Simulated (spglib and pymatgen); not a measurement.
## In2Si(AgS3)2 structure problem

```
In2Si(AgS3)2
1.0
    6.16989    -3.65117     0.00000
    6.16989     3.65117     0.00000
   -4.09412     0.00000    11.62012
In Si Ag S
4 2 4 12
Cartesian
 -0.19263   0.47319   8.91380
  1.85443  -0.47319   3.10373
  2.85028   0.68934   6.61650
  4.89734  -0.68934   0.80644
  6.20434   1.96360   5.92975
  8.25140  -1.96360   0.11969
  3.63689   1.54226  10.70562
  5.68395  -1.54226   4.89556
  7.93304   0.66013   8.86848
  9.98010  -0.66013   3.05842
  1.97887   1.74891   8.72555
  4.02593  -1.74891   2.91549
  5.31276   0.20301   6.78964
  7.35982  -0.20301   0.97958
 -0.00328  -1.65033  10.24662
  2.04378   1.65033   4.43656
 -1.06396   0.01533   6.57815
  0.98310  -0.01533   0.76809
  2.08586  -1.74818   6.50611
  4.13292   1.74818   0.69605
  4.01475  -1.79054   9.61565
  6.06181   1.79054   3.80559
```

Problem. Compute the reciprocal basis b1, b2, b3 (a_i·b_j = 2π δ_ij).

Solution. rows in 1/Å:
```
 0.5092  -0.8604   0.1794
 0.5092   0.8604   0.1794
 0.0000   0.0000   0.5407
```

Zone volume 0.4738 Å⁻³.

Problem. How many irreducible k-points remain of a Γ-centred 4×4×2 mesh, with time reversal?

Solution. 14 of 32.

Coordinates from mp-558407 of the Materials Project (computed, not measured). Worked out with spglib and pymatgen to 0.01 Å.
